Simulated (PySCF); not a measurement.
Gas-phase reaction: c-Si₃H₆ + 6 H = 3 SiH₄

Method: PySCF energies plus ideal-gas RRHO corrections (1 bar). † marks an energy on the PBE0/def2-TZVP geometry and frequencies; other levels use their own. MP2 freezes the core. Open shells (unrestricted): H (multiplicity 2); the rest are closed-shell singlets. c-Si₃H₆: computed as isolated molecules; such fragments, hydroxides, amides, oligomers or adducts are transient or little studied in the gas. MP2 isn't extrapolated to the basis-set limit.

```
level              ΔH°(298 K), kJ
-----------------  --------------
M06-2X/def2-TZVP†      (withheld)
MP2/def2-TZVPP†             -1410
PBE/def2-TZVP†         (withheld)
PBE0/def2-TZVP              -1398
LDA/def2-TZVP†              -1491
```

Q: What belongs in the gaps?

A: 
- M06-2X/def2-TZVP†, ΔH°(298 K), kJ: -1456
- PBE/def2-TZVP†, ΔH°(298 K), kJ: -1379
